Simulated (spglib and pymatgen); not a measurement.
```cif
data_Cd3Mo18S24
_chemical_formula_sum 'Cd3 Mo18 S24'
_space_group_name_H-M_alt 'R-3 :H'
_space_group_IT_number 148
_space_group_name_Hall '-R 3'
_cell_length_a 9.48753
_cell_length_b 9.48753
_cell_length_c 10.86987
_cell_angle_alpha 90.000
_cell_angle_beta 90.000
_cell_angle_gamma 120.000
loop_
_atom_site_label
_atom_site_type_symbol
_atom_site_symmetry_multiplicity
_atom_site_Wyckoff_symbol
_atom_site_fract_x
_atom_site_fract_y
_atom_site_fract_z
_atom_site_occupancy
Cd1 Cd 3 a 0.00000 0.00000 0.00000 1
Mo1 Mo 18 f 0.01508 0.17426 0.39433 1
S1 S 6 c 0.00000 0.00000 0.22624 1
S2 S 18 f 0.01965 0.38573 0.25368 1
```

Problem. List the strongest reflections for Cu Kα1 radiation (λ = 1.54056 Å).

Solution. Simulated powder pattern, Cu Kα1, λ = 1.54056 Å (kinematic, ideal powder, no thermal factors, no anomalous dispersion; the 30 strongest lines at most, above 1 %, up to 2θ = 90°):

```json
[
 {"2θ (°)": "13.50", "d (Å)": "6.555", "I/Imax (%)": "100", "hkl": "(1 0 -1 1)"},
 {"2θ (°)": "18.69", "d (Å)": "4.744", "I/Imax (%)": "38", "hkl": "(1 1 -2 0)"},
 {"2θ (°)": "19.57", "d (Å)": "4.533", "I/Imax (%)": "26", "hkl": "(0 1 -1 2)"},
 {"2θ (°)": "23.13", "d (Å)": "3.843", "I/Imax (%)": "21", "hkl": "(0 2 -2 1)"},
 {"2θ (°)": "24.55", "d (Å)": "3.623", "I/Imax (%)": "22", "hkl": "(0003)"},
 {"2θ (°)": "29.90", "d (Å)": "2.986", "I/Imax (%)": "62", "hkl": "(3 -1 -2 1)+(2 1 -3 1)"},
 {"2θ (°)": "31.03", "d (Å)": "2.879", "I/Imax (%)": "9.0", "hkl": "(1 1 -2 3)+(2 -1 -1 3)"},
 {"2θ (°)": "33.20", "d (Å)": "2.696", "I/Imax (%)": "45", "hkl": "(3 -2 -1 2)+(1 2 -3 2)"},
 {"2θ (°)": "34.74", "d (Å)": "2.580", "I/Imax (%)": "9.5", "hkl": "(1 0 -1 4)"},
 {"2θ (°)": "39.74", "d (Å)": "2.266", "I/Imax (%)": "7.1", "hkl": "(0 2 -2 4)"},
 {"2θ (°)": "40.41", "d (Å)": "2.230", "I/Imax (%)": "60", "hkl": "(4 -3 -1 1)+(1 3 -4 1)"},
 {"2θ (°)": "43.00", "d (Å)": "2.102", "I/Imax (%)": "71", "hkl": "(0 1 -1 5)+(3 1 -4 2)"},
 {"2θ (°)": "44.25", "d (Å)": "2.045", "I/Imax (%)": "36", "hkl": "(2 1 -3 4)+(3 -1 -2 4)"},
 {"2θ (°)": "45.68", "d (Å)": "1.984", "I/Imax (%)": "69", "hkl": "(2 2 -4 3)+(4 -2 -2 3)"},
 {"2θ (°)": "49.01", "d (Å)": "1.857", "I/Imax (%)": "19", "hkl": "(5 -2 -3 1)+(3 2 -5 1)"},
 {"2θ (°)": "50.32", "d (Å)": "1.812", "I/Imax (%)": "6.7", "hkl": "(0006)"},
 {"2θ (°)": "50.89", "d (Å)": "1.793", "I/Imax (%)": "9.2", "hkl": "(1 4 -5 0)+(4 1 -5 0)"},
 {"2θ (°)": "51.26", "d (Å)": "1.781", "I/Imax (%)": "26", "hkl": "(5 -3 -2 2)+(2 3 -5 2)"},
 {"2θ (°)": "52.35", "d (Å)": "1.746", "I/Imax (%)": "9.7", "hkl": "(1 3 -4 4)+(4 -3 -1 4)"},
 {"2θ (°)": "59.65", "d (Å)": "1.549", "I/Imax (%)": "22", "hkl": "(3 2 -5 4)+(5 -2 -3 4)"},
 {"2θ (°)": "64.69", "d (Å)": "1.440", "I/Imax (%)": "19", "hkl": "(4 -2 -2 6)+(2 2 -4 6)"},
 {"2θ (°)": "68.46", "d (Å)": "1.369", "I/Imax (%)": "18", "hkl": "(6 0 -6 0)"},
 {"2θ (°)": "70.15", "d (Å)": "1.340", "I/Imax (%)": "8.1", "hkl": "(4 3 -7 1)+(0 1 -1 8)"},
 {"2θ (°)": "71.97", "d (Å)": "1.311", "I/Imax (%)": "13", "hkl": "(5 0 -5 5)+(7 -4 -3 2)"},
 {"2θ (°)": "73.78", "d (Å)": "1.283", "I/Imax (%)": "8.5", "hkl": "(4 -3 -1 7)+(1 3 -4 7)"},
 {"2θ (°)": "76.46", "d (Å)": "1.245", "I/Imax (%)": "6.5", "hkl": "(1 6 -7 1)+(3 -2 -1 8)"},
 {"2θ (°)": "78.23", "d (Å)": "1.221", "I/Imax (%)": "13", "hkl": "(1 5 -6 5)+(6 -5 -1 5)"},
 {"2θ (°)": "82.61", "d (Å)": "1.167", "I/Imax (%)": "6.7", "hkl": "(3 1 -4 8)+(3 5 -8 1)"},
 {"2θ (°)": "84.35", "d (Å)": "1.147", "I/Imax (%)": "5.7", "hkl": "(5 3 -8 2)+(7 -4 -3 5)"},
 {"2θ (°)": "86.22", "d (Å)": "1.127", "I/Imax (%)": "5.7", "hkl": "(8 -4 -4 3)+(4 4 -8 3)"}
]
```

Coordinates from mp-1104677 of the Materials Project (computed, not measured). Analysis: spglib and pymatgen, 0.01 Å.
